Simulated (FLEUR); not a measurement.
A self-consistent single point of CuZn (Pm-3m, 2 atoms in the cell) with FLEUR.

Computed with FLEUR with PBE, all-electron FLAPW (FLEUR), scalar-relativistic valence.

The change in words: lattice scaled by 0.98. Reference geometry:
```yaml
crystal:
  lattice:
    - [2.95000, 0.00000, 0.00000]
    - [0.00000, 2.95000, 0.00000]
    - [0.00000, 0.00000, 2.95000]
  atoms:
    - { symbol: Zn, position: [0.50000, 0.50000, 0.50000] }
    - { symbol: Cu, position: [0.00000, 0.00000, 0.00000] }
```

Reference input (self-consistent single point, DFT, PBE, all-electron FLAPW (FLEUR), scalar-relativistic valence): Kmax = 3.5 1/bohr; GmaxXC = 14 1/bohr; xcFunctional = pbe; jspins = 1; l_soc = F; mode = gauss; fermiSmearingEnergy = 0.00999582 Htr; mesh (inpgen div1-3) = 15 15 15; inpgen gamma flag = false; Gmax = 14 1/bohr; numbands = 0; maxIterBroyd = 40. This run's input differs from it in these lines:

```diff
@@ -3,5 +3,5 @@
 &input film=f /
-2.9500000000 0.0000000000 0.0000000000
-0.0000000000 2.9500000000 0.0000000000
-0.0000000000 0.0000000000 2.9500000000
+2.8910000000 0.0000000000 0.0000000000
+0.0000000000 2.8910000000 0.0000000000
+0.0000000000 0.0000000000 2.8910000000
 1.8897261246
@@ -43,5 +43,5 @@
          <bravaisMatrix>
-            <row-1>    5.5746920675700000     0.0000000000000000     0.0000000000000000</row-1>
-            <row-2>    0.0000000000000000     5.5746920675700000     0.0000000000000000</row-2>
-            <row-3>    0.0000000000000000     0.0000000000000000     5.5746920675700000</row-3>
+            <row-1>    5.4631982262185996     0.0000000000000000     0.0000000000000000</row-1>
+            <row-2>    0.0000000000000000     5.4631982262185996     0.0000000000000000</row-2>
+            <row-3>    0.0000000000000000     0.0000000000000000     5.4631982262185996</row-3>
          </bravaisMatrix>
```

Output, abridged:

```
 Iteration:     1   Distance:      29.11799859 me/bohr^3
 Iteration:     2   Distance:      20.04129002 me/bohr^3
 Iteration:     3   Distance:       7.58724815 me/bohr^3
 Iteration:     4   Distance:       6.51272660 me/bohr^3
 Iteration:     5   Distance:       7.40827282 me/bohr^3
   [... 8 lines left out ...]
 Iteration:    14   Distance:       0.00012788 me/bohr^3
 Iteration:    15   Distance:       0.00001733 me/bohr^3
 Iteration:    16   Distance:       0.00002002 me/bohr^3
 Iteration:    17   Distance:       0.00000128 me/bohr^3
 Run finished successfully
 Stop message:
   Structural relaxation: Done

[file out, last iteration]
             iter=     18
[...]
          total density-effective poten   -5.4843206867E+03
          total charge density-energy d   -1.3937511717E+02
 Updated energy parameters for spin:           1
[...]
 fermi energy and band-weighting factors:
    0.551456    0.596875

[...]
FERMIE:
          first approx. to ef    (T=0)  :   0.340573 htr   (energy of the highest occ. eigenvalue)
          number of occ. states  (T=0)  :       1371
          first approx. to seigv (T=0)  :   3.248427 htr
          sum of weights of occ. states :  11.501926
          sum of semicore charge        :   0.000000 e
          fermi energy=   0.33828 har   work function=  -9.20507 ev
          number of valence electrons=  23.00000
   [... lines left out ...]
          total moment                 =     0.00000
 Direct bandgap for spin            1 :    3.3098379326188532E-002  Htr
 ---->    free energy=                     -3451.1577387343 htr
   [... lines left out ...]
      extrapolation for T->0
 ---->    total electron energy=           -3451.1577387343 htr
 ***** TOTAL FORCES ON ATOMS *****
 TOTAL FORCE FOR ATOM TYPE=  1  X=  2.732   Y=  2.732   Z=  2.732
                       FX_TOT= 0.000000 FY_TOT= 0.000000 FZ_TOT= 0.000000
 TOTAL FORCE FOR ATOM TYPE=  2  X=  0.000   Y=  0.000   Z=  0.000
                       FX_TOT= 0.000000 FY_TOT= 0.000000 FZ_TOT= 0.000000
 Structural relaxation: Done
```

The run converged in 17 iterations. FLEUR gives forces in its relaxation mode, with a further iteration, so its stop message speaks of a relaxation. Against the reference run the total energy goes up by 22.8 meV/atom.

The starting cell has typed, rounded lattice constants, without a prior relaxation at this level. For this run, on top of that: lattice scaled by 0.98. Spin polarisation is off. Values depend on the basis (sphere radii, cutoffs, local orbitals), which need not be converged. The log's line on a gap gives a spacing of levels on this mesh, which the program prints for metals too.

Cost on one core of a shared machine: roughly 30 s.
